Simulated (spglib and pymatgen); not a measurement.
Simulated powder pattern, Cu Kα, λ = 1.54184 Å (kinematic, ideal powder, no thermal factors, no anomalous dispersion; the 14 strongest lines at most, above 1 %, up to 2θ = 90°):

| 2θ (°) | I/Imax (%) |
|---|---|
| 25.95 | 22 |
| 31.17 | 17 |
| 33.22 | 100 |
| 33.40 | 14 |
| 34.48 | 24 |
| 42.92 | 8.7 |
| 47.16 | 13 |
| 48.09 | 7.9 |
| 48.21 | 13 |
| 48.76 | 12 |
| 52.37 | 15 |
| 60.61 | 11 |
| 60.97 | 19 |
| 80.25 | 8.4 |

Q: Which structure gives this pattern?
(A) Ho2Ge5Rh3, C2/c (No. 15), a = 11.3250 Å, b = 12.0468 Å, c = 5.8476 Å, α = γ = 90.00°, β = 118.43°
(B) HoRhO3, Pnma (No. 62), a = 5.7395 Å, b = 7.5504 Å, c = 5.2025 Å, α = β = γ = 90.00°
(C) CaRhO3, Pnma (No. 62), a = 5.5887 Å, b = 7.6286 Å, c = 5.3081 Å, α = β = γ = 90.00°

A: B, HoRhO3, Pnma (No. 62), a = 5.7395 Å, b = 7.5504 Å, c = 5.2025 Å, α = β = γ = 90.00°

Other candidates: CaRhO3, DFT-relaxed, Materials Project mp-1181917; Ho2Ge5Rh3, DFT-relaxed, Materials Project mp-17534.

Coordinates from mp-1212108 of the Materials Project (computed, not measured). (spglib and pymatgen; tolerance 0.01 Å.)
